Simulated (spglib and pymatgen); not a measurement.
This cell was written in a non-standard basis with a shifted origin.

```cif
data_Ba8O24Re2W3
_chemical_formula_sum 'Ba8 O24 Re2 W3'
_space_group_name_H-M_alt 'P 1'
_space_group_IT_number 1
_cell_length_a 5.82726
_cell_length_b 20.56730
_cell_length_c 19.72453
_cell_angle_alpha 28.917
_cell_angle_beta 81.505
_cell_angle_gamma 106.459
loop_
_space_group_symop_operation_xyz
  'x, y, z'
loop_
_atom_site_label
_atom_site_type_symbol
_atom_site_fract_x
_atom_site_fract_y
_atom_site_fract_z
_atom_site_occupancy
Ba1 Ba 0.35081 0.58139 0.82445 1
Ba2 Ba 0.35081 0.65099 0.96365 1
Ba3 Ba 0.35081 0.28186 0.22538 1
Ba4 Ba 0.35081 0.11573 0.89312 1
Ba5 Ba 0.35081 0.35146 0.36458 1
Ba6 Ba 0.35081 0.19566 0.05298 1
Ba7 Ba 0.35081 0.81713 0.29592 1
Ba8 Ba 0.35081 0.73719 0.13605 1
O1 O 0.85781 0.19653 0.04072 1
O2 O 0.88786 0.33438 0.79337 1
O3 O 0.85781 0.24333 0.64132 1
O4 O 0.81376 0.79733 0.33042 1
O5 O 0.35081 0.33438 0.79337 1
O6 O 0.87051 0.78743 0.71682 1
O7 O 0.83111 0.26773 0.23652 1
O8 O 0.87306 0.57903 0.77522 1
O9 O 0.35081 0.87608 0.89157 1
O10 O 0.35081 0.59848 0.39567 1
O11 O 0.88786 0.13553 0.85862 1
O12 O 0.35081 0.14543 0.47222 1
O13 O 0.87306 0.87608 0.89157 1
O14 O 0.83111 0.14543 0.47222 1
O15 O 0.84381 0.68953 0.54772 1
O16 O 0.87051 0.66513 0.95252 1
O17 O 0.81376 0.59848 0.39567 1
O18 O 0.82856 0.05678 0.29747 1
O19 O 0.35081 0.78743 0.71682 1
O20 O 0.35081 0.68953 0.54772 1
O21 O 0.82856 0.35383 0.41382 1
O22 O 0.35081 0.05678 0.29747 1
O23 O 0.84381 0.73633 0.14832 1
O24 O 0.35081 0.24333 0.64132 1
Re1 Re 0.35081 0.50549 0.67265 1
Re2 Re 0.35081 0.42736 0.51638 1
W1 W 0.35081 0.04983 0.76132 1
W2 W 0.35081 0.88303 0.42772 1
W3 W 0.35081 0.96643 0.59452 1
```

Task: Find the space group, the conventional cell and the occupied Wyckoff positions.

Result: Trigonal, point group -3m, Pearson symbol hR37; the primitive cell holds 37 atoms. Sites, in one of the equivalent choices of origin:

Space group R-3m, hexagonal axes (No. 166); a = b = 5.8273 Å, c = 58.3065 Å, α = β = 90.00°, γ = 120.00°

```json
[
 {"atom": "Ba", "site": "6c", "symmetry": "3m", "x": "0.0000", "y": "0.0000", "z": "0.2708"},
 {"atom": "Ba", "site": "6c", "symmetry": "3m", "x": "0.0000", "y": "0.0000", "z": "0.1846"},
 {"atom": "Ba", "site": "6c", "symmetry": "3m", "x": "0.0000", "y": "0.0000", "z": "0.1150"},
 {"atom": "Ba", "site": "6c", "symmetry": "3m", "x": "0.0000", "y": "0.0000", "z": "0.3507"},
 {"atom": "Re", "site": "6c", "symmetry": "3m", "x": "0.0000", "y": "0.0000", "z": "0.0391"},
 {"atom": "W", "site": "6c", "symmetry": "3m", "x": "0.0000", "y": "0.0000", "z": "0.4166"},
 {"atom": "W", "site": "3b", "symmetry": "-3m", "x": "0.0000", "y": "0.0000", "z": "0.5000"},
 {"atom": "O", "site": "18h", "symmetry": ".m", "x": "0.3086", "y": "0.1543", "z": "0.0223"},
 {"atom": "O", "site": "18h", "symmetry": ".m", "x": "0.1732", "y": "0.3465", "z": "0.1478"},
 {"atom": "O", "site": "18h", "symmetry": ".m", "x": "0.1643", "y": "0.3287", "z": "0.0588"},
 {"atom": "O", "site": "18h", "symmetry": ".m", "x": "0.0148", "y": "0.5074", "z": "0.0978"}
]
```

The structure is the DFT-relaxed one (GGA, GGA+U or r2SCAN) of Materials Project entry mp-581446. Analysis: spglib and pymatgen, 0.01 Å.
